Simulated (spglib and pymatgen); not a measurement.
SbBr3 in Pnma

```cif
data_Br12Sb4
_chemical_formula_sum 'Sb4 Br12'
_space_group_name_H-M_alt 'Pnma'
_space_group_IT_number 62
_space_group_name_Hall '-P 2ac 2n'
_cell_length_a 8.48625
_cell_length_b 9.94370
_cell_length_c 6.87425
_cell_angle_alpha 90.000
_cell_angle_beta 90.000
_cell_angle_gamma 90.000
loop_
_space_group_symop_operation_xyz
  'x, y, z'
  '-x, -y, -z'
  '-x+1/2, -y, z+1/2'
  'x+1/2, y, -z+1/2'
  'x+1/2, -y+1/2, -z+1/2'
  '-x+1/2, y+1/2, z+1/2'
  '-x, y+1/2, -z'
  'x, -y+1/2, z'
loop_
_atom_site_label
_atom_site_type_symbol
_atom_site_symmetry_multiplicity
_atom_site_Wyckoff_symbol
_atom_site_fract_x
_atom_site_fract_y
_atom_site_fract_z
_atom_site_occupancy
Sb1 Sb 4 c 0.49378 0.25000 0.47907 1
Br1 Br 8 d 0.17987 0.06597 0.13947 1
Br2 Br 4 c 0.07686 0.25000 0.66709 1
```

Q: Decompose the zone-centre vibrations into irreducible representations and say which are IR or Raman active.

A: Point group mmm, 16 atoms in the primitive cell, 48 modes. Γ = 7Ag + 5B1g + 7B2g + 5B3g + 5Au + 7B1u + 5B2u + 7B3u. Acoustic: B1u + B2u + B3u. IR active: 6B1u + 4B2u + 6B3u. Raman active: 7Ag + 5B1g + 7B2g + 5B3g. Silent: 5Au. (Labels as in phonopy's character tables, standard setting.)

Coordinates from mp-570005 of the Materials Project (computed, not measured). (spglib and pymatgen; tolerance 0.01 Å.)
